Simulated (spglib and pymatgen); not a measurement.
A powder of DyGa3 is trigonal.

Simulated powder pattern, Cu Kα, λ = 1.54184 Å (kinematic, ideal powder, no thermal factors, no anomalous dispersion; the 18 strongest lines at most, above 1 %, up to 2θ = 90°):

```json
[
 {"2θ (°)": "23.22", "I/Imax (%)": "19"},
 {"2θ (°)": "28.23", "I/Imax (%)": "28"},
 {"2θ (°)": "28.89", "I/Imax (%)": "20"},
 {"2θ (°)": "33.65", "I/Imax (%)": "8.9"},
 {"2θ (°)": "34.13", "I/Imax (%)": "41"},
 {"2θ (°)": "37.39", "I/Imax (%)": "100"},
 {"2θ (°)": "39.43", "I/Imax (%)": "43"},
 {"2θ (°)": "40.83", "I/Imax (%)": "91"},
 {"2θ (°)": "45.31", "I/Imax (%)": "12"},
 {"2θ (°)": "47.47", "I/Imax (%)": "9.4"},
 {"2θ (°)": "58.38", "I/Imax (%)": "12"},
 {"2θ (°)": "59.86", "I/Imax (%)": "34"},
 {"2θ (°)": "66.43", "I/Imax (%)": "8.4"},
 {"2θ (°)": "67.83", "I/Imax (%)": "12"},
 {"2θ (°)": "72.74", "I/Imax (%)": "11"},
 {"2θ (°)": "74.06", "I/Imax (%)": "33"},
 {"2θ (°)": "74.72", "I/Imax (%)": "15"},
 {"2θ (°)": "75.00", "I/Imax (%)": "12"}
]
```

Assign Miller indices and find the cell.

Centring R, a = 6.1807 Å, b = 6.1807 Å, c = 27.4250 Å, α = 90.00°, β = 90.00°, γ = 120.00°. Lines: 23.22° (0 1 -1 5), 28.23° (1 0 -1 7), 28.89° (1 1 -2 0), 33.65° (0 2 -2 1), 34.13° (2 0 -2 2), 37.39° (2 0 -2 5), 39.43° (0 0 0 12), 40.83° (0 2 -2 7), 45.31° (1 2 -3 2), 47.47° (0 2 -2 10), 58.38° (2 0 -2 14), 59.86° (2 2 -4 0), 66.43° (1 2 -3 14), 67.83° (2 0 -2 17), 72.74° (0 4 -4 5), 74.06° (2 2 -4 12), 74.72° (0 2 -2 19), 75.00° (4 0 -4 7). The structure behind the pattern has space group R-3m, hexagonal axes (No. 166); the lines alone need not fix it.

Coordinates from mp-1190297 of the Materials Project (computed, not measured). By spglib and pymatgen, symprec 0.01 Å.
